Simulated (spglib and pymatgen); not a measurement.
Here is the system:

```
CELL_PARAMETERS angstrom
      4.46882     0.00000     0.00000
      0.00000     4.46882     0.00000
      0.00000     0.00000     9.74715
ATOMIC_POSITIONS crystal
  Sm 0.00000 0.50000 0.74903
  Sm 0.50000 0.00000 0.25097
  Sb 0.50000 0.50000 0.00000
  Sb 0.00000 0.00000 0.00000
  Sb 0.00000 0.50000 0.34677
  Sb 0.50000 0.00000 0.65323
  Pd 0.50000 0.50000 0.50000
  Pd 0.00000 0.00000 0.50000
```

Task: What is the symmetry of this crystal? Give space group, standard cell and sites.

Result: Tetragonal, point group 4/mmm, Pearson symbol tP8; the primitive cell holds 8 atoms. Sites, in one of the equivalent choices of origin:

Space group P4/nmm, origin choice 1 (No. 129); a = 4.4688 Å, b = 4.4688 Å, c = 9.7471 Å, α = 90.00°, β = 90.00°, γ = 90.00°

| atom | site | symmetry | x | y | z |
|---|---|---|---|---|---|
| Sm | 2c | 4mm | 0.5000 | 0.0000 | 0.2510 |
| Sb | 2a | -4m2 | 0.0000 | 0.0000 | 0.0000 |
| Sb | 2c | 4mm | 0.0000 | 0.5000 | 0.3468 |
| Pd | 2b | -4m2 | 0.5000 | 0.5000 | 0.5000 |

The structure is the DFT-relaxed one (GGA, GGA+U or r2SCAN) of Materials Project entry mp-1078805. By spglib and pymatgen, symprec 0.01 Å.
